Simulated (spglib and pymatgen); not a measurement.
## K3(PtO2)2: a form to analyse

```
K3(PtO2)2
1.0
    3.02843    -4.60285     0.00000
    3.02843     4.60285     0.00000
    0.00000     0.00000    11.68387
K Pt O
6 4 8
Direct
  0.28793   0.71207   0.75000
  0.71207   0.28793   0.25000
  0.35208   0.64792   0.43334
  0.64792   0.35208   0.56666
  0.64792   0.35208   0.93334
  0.35208   0.64792   0.06666
  0.07784   0.92216   0.25000
  0.92216   0.07784   0.75000
  0.00000   0.00000   0.00000
  0.00000   0.00000   0.50000
  0.87174   0.70854   0.11584
  0.12826   0.29146   0.88416
  0.12826   0.29146   0.61584
  0.87174   0.70854   0.38416
  0.70854   0.87174   0.88416
  0.29146   0.12826   0.11584
  0.29146   0.12826   0.38416
  0.70854   0.87174   0.61584
```

Q: Give the reciprocal lattice vectors (with 2π) and the volume of the Brillouin zone.

A: rows in 1/Å:
```
 1.0374  -0.6825   0.0000
 1.0374   0.6825   0.0000
 0.0000   0.0000   0.5378
```

Zone volume 0.7615 Å⁻³.

Q: How many irreducible k-points remain of a Γ-centred 5×5×2 mesh, with time reversal?

A: 18 of 50.

The structure is the DFT-relaxed one (GGA, GGA+U or r2SCAN) of Materials Project entry mp-27566. (spglib and pymatgen; tolerance 0.01 Å.)
